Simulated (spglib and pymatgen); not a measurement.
The cell below is in an arbitrary setting: basis, origin, orientation and order of atoms are not standard.

```
CELL_PARAMETERS angstrom
      3.04467    -9.48204     7.01872
     -1.22065    -3.99665     5.70486
     -2.48794    -6.56026    -0.88413
ATOMIC_POSITIONS crystal
  Ag 0.38854 0.50668 0.64176
  Ag 0.88854 0.50668 0.14176
  Cl 0.18156 0.96437 0.34847
  Cl 0.63925 0.96268 0.43478
  Cl 0.13925 0.04899 0.84847
  Cl 0.09525 0.59299 0.89247
  Cl 0.68156 0.42037 0.39247
  Cl 0.59525 0.05068 0.93478
  K  0.14190 0.50668 0.39512
  K  0.64190 0.50668 0.89512
```

Problem. Find the space group, the conventional cell and the occupied Wyckoff positions.

Solution. Trigonal, point group 3m, Pearson symbol hR10; the primitive cell holds 10 atoms. Sites, in one of the equivalent choices of origin:

Space group R3c, hexagonal axes (No. 161); a = b = 7.183 Å, c = 17.184 Å, α = β = 90.00°, γ = 120.00°

```
atom  site  symmetry       x       y       z
----  ----  --------  ------  ------  ------
K       6a        3.  0.0000  0.0000  0.2583
Ag      6a        3.  0.0000  0.0000  0.0049
Cl     18b         1  0.1232  0.3328  0.0884
```

Structure: Materials Project mp-998750, relaxed with DFT. By spglib and pymatgen, symprec 0.01 Å.
